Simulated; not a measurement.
Variants of one calculation on KLaMgWO₆ (F-43m, 10 atoms in the cell)

```
KLaMgWO6
1.0
    0.00000     4.09275     4.09275
    4.09275     0.00000     4.09275
    4.09275     4.09275     0.00000
K La Mg W O
1 1 1 1 6
Direct
  0.75000   0.75000   0.75000
  0.25000   0.25000   0.25000
  0.00000   0.00000   0.00000
  0.50000   0.50000   0.50000
  0.74287   0.25713   0.25713
  0.74287   0.25713   0.74287
  0.25713   0.74287   0.74287
  0.25713   0.74287   0.25713
  0.74287   0.74287   0.25713
  0.25713   0.25713   0.74287
```

Base run A: HSE06, self-consistent single point.

Its settings: basis.ecutwfc = 420 eV; kpoints.mp_grid.grid = 3 3 3; hamiltonian.xc = hse06; hamiltonian.pseudopotentials = {kind: paw}, with the files named one by one; scf.occupations.method = fixed.

The starting cell comes from a database of computed structures (which also holds hypothetical and non-ambient phases and stackings), without a prior relaxation at this level. Its lattice was rescaled by a random factor within 2.5 % of one. Spin-orbit coupling is off. In the base run, with a pressure of about -18 GPa the cell is away from its equilibrium volume at this level. In the base run, forces exceed 1 eV/Å. The program's pressure includes its estimate of the finite-basis (Pulay) stress.

ΔF is the free energy per atom less that of run A. A dash stands where there is no value to compare (another energy zero or no entropy term, no result, no spin, no clean gap, or a mesh too coarse for one). Total energies depend on the potentials, the functional and any Hubbard or dispersion term, so they are compared only between runs that share all of them.

Runs D sample the zone with one or two k-points, far too few for so small a cell.

Runs:
- B: hamiltonian.xc: hse06 → pbesol; hamiltonian.pseudopotentials: {kind: paw}, with the files named one by one → {kind: paw} (the program's default PAW files) [PBEsol]
- C: hamiltonian.xc: hse06 → pbe0 [PBE0]
- D: kpoints.mp_grid.grid: 3 3 3 → 1 1 1; kpoints.mp_grid.shift: default → 0.5 0.5 0.5
- E: scf.convergence.dr2_threshold: default (1e-07 eV) → 1e-08 eV
- F: scf.mixing.algorithm: default (the program chose MSR1) → anderson; scf.mixing.ndim: default → 3
- G: scf.mixing.algorithm: default (the program chose MSR1) → anderson; scf.mixing.beta: default → 0.02
- H: scf.exx.singularity: default → wigner_seitz
- I: scf.mixing.preconditioner: default (the program chose none) → kerker; scf.mixing.q_tf: default → 0.5

```json
[
 {"run": "A", "ΔF (meV/atom)": "0.00", "pressure (GPa)": "-18.00", "largest force (eV/Å)": "1.950", "gap on the mesh (eV)": "3.710", "k-points": "4", "rough core time (s)": "80"},
 {"run": "B", "ΔF (meV/atom)": "–", "pressure (GPa)": "-17.08", "largest force (eV/Å)": "1.490", "gap on the mesh (eV)": "2.273", "k-points": "4", "rough core time (s)": "4"},
 {"run": "C", "ΔF (meV/atom)": "–", "pressure (GPa)": "-18.08", "largest force (eV/Å)": "1.953", "gap on the mesh (eV)": "4.467", "k-points": "4", "rough core time (s)": "80"},
 {"run": "D", "ΔF (meV/atom)": "-25.6", "pressure (GPa)": "-18.21", "largest force (eV/Å)": "2.461", "gap on the mesh (eV)": "4.733", "k-points": "1", "rough core time (s)": "20"},
 {"run": "E", "ΔF (meV/atom)": "0.00", "pressure (GPa)": "-18.00", "largest force (eV/Å)": "1.950", "gap on the mesh (eV)": "3.710", "k-points": "4", "rough core time (s)": "80"},
 {"run": "F", "ΔF (meV/atom)": "0.00", "pressure (GPa)": "-18.00", "largest force (eV/Å)": "1.950", "gap on the mesh (eV)": "3.710", "k-points": "4", "rough core time (s)": "100"},
 {"run": "G", "ΔF (meV/atom)": "0.00", "pressure (GPa)": "-18.00", "largest force (eV/Å)": "1.950", "gap on the mesh (eV)": "3.710", "k-points": "4", "rough core time (s)": "100"},
 {"run": "H", "ΔF (meV/atom)": "–", "pressure (GPa)": "-18.00", "largest force (eV/Å)": "1.950", "gap on the mesh (eV)": "3.710", "k-points": "4", "rough core time (s)": "100"},
 {"run": "I", "ΔF (meV/atom)": "0.00", "pressure (GPa)": "-18.00", "largest force (eV/Å)": "1.950", "gap on the mesh (eV)": "3.710", "k-points": "4", "rough core time (s)": "90"}
]
```

Run B against A: The pressure goes from -18.00 to -17.08 GPa, the largest force goes from 1.950 to 1.490 eV/Å and the gap on the mesh goes from 3.710 to 2.273 eV.

Run C against A: The pressure moves little (-18.00 to -18.08 GPa), the largest force hardly changes (1.950 to 1.953 eV/Å) and the gap on the mesh goes from 3.710 to 4.467 eV.

Keys are those of the program.
